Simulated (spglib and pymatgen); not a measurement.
Tm$_{6}$FeBi$_{2}$: a form to analyse

Space group P-62m (No. 189); a = 8.1929 Å, b = 8.1929 Å, c = 4.1536 Å, α = 90.00°, β = 90.00°, γ = 120.00°

```
atom  site  symmetry       x       y       z
----  ----  --------  ------  ------  ------
Tm      3g       m2m  0.7665  0.7665  0.5000
Tm      3f       m2m  0.0000  0.6103  0.0000
Fe      1a      -62m  0.0000  0.0000  0.0000
Bi      2d      -6..  0.3333  0.6667  0.5000
```

**Question.** List the spots of the zero-order Laue zone for the beam along [101].

**Answer.** one of each Friedel pair, out to 0.70 1/Å (kinematic intensities, thin crystal, no double diffraction; above 0.5 % of the strongest):

```csv
hkl,g (1/Å),d (Å),I (%)
1 1 -1,0.343,2.917,100
1 -2 -1,0.343,2.917,100
030,0.423,2.365,94
1 2 -1,0.444,2.253,28
1 -3 -1,0.444,2.253,28
2 -1 -2,0.540,1.852,1.9
1 3 -1,0.562,1.778,12
1 -4 -1,0.562,1.778,12
040,0.564,1.774,3.8
2 1 -2,0.609,1.642,29
2 -3 -2,0.609,1.642,29
2 2 -2,0.686,1.458,11
2 -4 -2,0.686,1.458,11
1 4 -1,0.689,1.451,25
1 -5 -1,0.689,1.451,25
050,0.705,1.419,26
```

The structure is the DFT-relaxed one (GGA, GGA+U or r2SCAN) of Materials Project entry mp-1206935. Worked out with spglib and pymatgen to 0.01 Å.
